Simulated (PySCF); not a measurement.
SMILES [N]([BeH])(C)C (C2H7BeN) at its PBE0/def2-SVP optimised geometry (Å):

```
11

Be    -0.8134    -0.0003     0.0000
H     -2.1497    -0.0008    -0.0007
N      0.6979    -0.0003     0.0000
C      1.4930    -0.6896    -0.9861
C      1.4922     0.6894     0.9865
H      2.1498     0.0045    -1.5476
H      2.1497    -1.4555    -0.5271
H      0.8559    -1.2047    -1.7231
H      2.1488    -0.0044     1.5485
H      2.1488     1.4555     0.5278
H      0.8544     1.2044     1.7230
```

Method: PBE0/def2-TZVP (PySCF).

Map of the Laplacian of the electron density (e/bohr⁵), clipped to [-1.50, 1.50] on the plane z = 0.6 Å:

```
|55555555555555555555555555555|
|55555555555555555555555555555|
|55555555555555555555555555555|
|55555555555555555555555555555|
|55555555555555555555555555555|
|55555555555555555555555555555|
|55555555555555555555555555555|
|55555555555555555555555555555|
|55555555555555555556565555555|
|55555555555555555665316555555|
|55555555555555556664005555555|
|55555555555555566653356555555|
|55555555555555666559566555555|
|55555555555665666435665555555|
|55555555555665666566665555555|
|55555555555665666666655555555|
|55555555555555566666555555555|
|55555555555555555555555555555|
|55555555555555555555555555555|
|55555555555555555555555555555|
|55555555555555555555555555555|
|55555555555555555555555555555|
|55555555555555555555555555555|
|55555555555555555555555555555|
|55555555555555555555555555555|
|55555555555555555555555555555|
|55555555555555555555555555555|
|55555555555555555555555555555|
|55555555555555555555555555555|
```
Scale: ten equal steps from -1.50 (start of '0') to 1.14 (end of '9'), in the order '0123456789'; x runs from -4.50 to 4.50, y from -4.50 (bottom) to 4.50 (top).
